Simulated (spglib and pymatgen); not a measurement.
This cell was written in a non-standard basis with a shifted origin.

```cif
data_Bi8Co4Ho20
_chemical_formula_sum 'Bi8 Co4 Ho20'
_space_group_name_H-M_alt 'P 1'
_space_group_IT_number 1
_cell_length_a 7.99901
_cell_length_b 12.31544
_cell_length_c 8.76322
_cell_angle_alpha 90.000
_cell_angle_beta 90.000
_cell_angle_gamma 90.000
loop_
_space_group_symop_operation_xyz
  'x, y, z'
loop_
_atom_site_label
_atom_site_type_symbol
_atom_site_fract_x
_atom_site_fract_y
_atom_site_fract_z
_atom_site_occupancy
Bi1 Bi 0.16953 0.76622 0.18933 1
Bi2 Bi 0.66953 0.61242 0.68933 1
Bi3 Bi 0.80791 0.26622 0.18933 1
Bi4 Bi 0.30791 0.11242 0.17113 1
Bi5 Bi 0.66953 0.61242 0.17113 1
Bi6 Bi 0.30791 0.11242 0.68933 1
Bi7 Bi 0.16953 0.76622 0.67113 1
Bi8 Bi 0.80791 0.26622 0.67113 1
Co1 Co 0.67427 0.93142 0.43023 1
Co2 Co 0.80317 0.94722 0.93023 1
Co3 Co 0.30317 0.43142 0.43023 1
Co4 Co 0.17427 0.44722 0.93023 1
Ho1 Ho 0.12254 0.25235 0.43023 1
Ho2 Ho 0.08527 0.24019 0.93023 1
Ho3 Ho 0.58527 0.13845 0.43023 1
Ho4 Ho 0.79237 0.44155 0.93023 1
Ho5 Ho 0.41265 0.37578 0.14309 1
Ho6 Ho 0.68507 0.43709 0.43023 1
Ho7 Ho 0.06479 0.50286 0.64309 1
Ho8 Ho 0.39217 0.63845 0.43023 1
Ho9 Ho 0.35490 0.62629 0.93023 1
Ho10 Ho 0.56479 0.87578 0.71737 1
Ho11 Ho 0.29237 0.93709 0.43023 1
Ho12 Ho 0.06479 0.50286 0.21737 1
Ho13 Ho 0.85490 0.75235 0.43023 1
Ho14 Ho 0.18507 0.94155 0.93023 1
Ho15 Ho 0.91265 0.00286 0.64309 1
Ho16 Ho 0.56479 0.87578 0.14309 1
Ho17 Ho 0.41265 0.37578 0.71737 1
Ho18 Ho 0.91265 0.00286 0.21737 1
Ho19 Ho 0.62254 0.12629 0.93023 1
Ho20 Ho 0.89217 0.74019 0.93023 1
```

Task: Reduce this cell to its standard setting and name the space group.

Result: Orthorhombic, point group mmm, Pearson symbol oP32; the primitive cell holds 32 atoms. Sites, in one of the equivalent choices of origin:

Space group Pnma (No. 62); a = 12.315 Å, b = 8.763 Å, c = 7.999 Å, α = 90.00°, β = 90.00°, γ = 90.00°

```tsv
atom	site	symmetry	x	y	z
Ho	4c	.m.	0.1991	0.2500	0.8466
Ho	4c	.m.	0.3130	0.2500	0.3838
Ho	8d	1	0.0635	0.0371	0.1739
Ho	4c	.m.	0.0022	0.7500	0.4464
Co	4c	.m.	0.0079	0.7500	0.0645
Bi	8d	1	0.3269	0.0091	0.0692
```

Coordinates from mp-1212341 of the Materials Project (computed, not measured). Analysis: spglib and pymatgen, 0.01 Å.
